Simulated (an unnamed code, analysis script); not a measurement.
## Easy axis and orbital moments of CsEuCl3: cost of one run

unnamed code; unnamed-code DFT on spinors with self-consistent spin-orbit coupling, moments typed along an axis; PBE+U, PAW set soft_1; PAW set soft_1. The cell holds 5 atoms.

The input, input.yaml:

```yaml
crystal:
  lattice:
    - [5.588, 0.0, 0.0]
    - [0.0, 5.588, 0.0]
    - [0.0, 0.0, 5.619]
  atoms:
    - { symbol: Cs, position: [0.0, 0.0, 0.0] }
    - { symbol: Eu, position: [0.5, 0.5, 0.512], spin: 6.77, spin_axis: [0.0, 0.0, 1.0] }
    - { symbol: Cl, position: [0.5, 0.5, 0.974] }
    - { symbol: Cl, position: [0.0, 0.5, 0.5] }
    - { symbol: Cl, position: [0.5, 0.0, 0.5] }
kpoints:
  mp_grid: { grid: [4, 4, 4] }
hamiltonian:
  xc: pbe
  hubbard:
    projectors: ortho-atomic
    sites: [{ species: Eu, l: f, u_eff: 4.2 }]
  pseudopotentials: { kind: paw_fr, paw: { folder: soft_1 } }
scf:
  occupations: { method: fermi_dirac, width: 0.05 }
  max_iter: 120
  convergence: { dr2_threshold: 1.0e-08 }
basis:
  ecutwfc: 420.0
magnetization:
  noncollinear: true
  spin_orbit: true
output:
  hubbard: { sites: [{ species: Eu, l: f }] }
```

The run is started by

```console
$ dft run input.yaml --threads 1 --pin off --max-ram 2048MiB --backend cpu --events-out ev --progress --plain --runs-dir out
```

For reference, a run of the same kind (5 atoms, 6 k-points, 58 bands, 3,407 plane waves and two-component spinors; 19 SCF cycles) took 69 s and 0.82 GiB on the same hardware.

Q: Estimate wall time and peak memory on 1 thread of Arm Neoverse V2, shared host.

A cutoff of 420 eV is a sphere of radius 10.5 Å⁻¹, so a cell of 175 Å³ holds about V·G³/6π² = 3,429 plane waves. Symmetry cuts the 4×4×4 mesh from 64 to 18 points. The run has 18 k-points, 58 bands, 3,407 plane waves and two-component spinors. Taking the work of a cycle as k-points × spins × bands × plane waves, that is 3 times the reference, or 3.5 min at the reference's 19 cycles. The run needed as many. One copy of the wavefunctions takes 0.11 GiB at 16 bytes a coefficient, against 0.035 GiB in the reference; grids, projectors and work arrays come on top. Measured: about 3.2 min, with a peak of 1 GiB. The estimate holds within 25 %.

[Logs and program files are shortened in this print: banners, set-up blocks, solver, clock and traceback lines can be left out without a mark of their own.]

[Logs are printed without paths, hosts, clocks, repeated set-up lines and the standing remarks that a program may print on its own settings, such as how far it seeks lower states.]

[Hosts, paths, dates, database ids (printed as entryN), source tags and the programs' standing remarks are cut or masked in the printed files.]
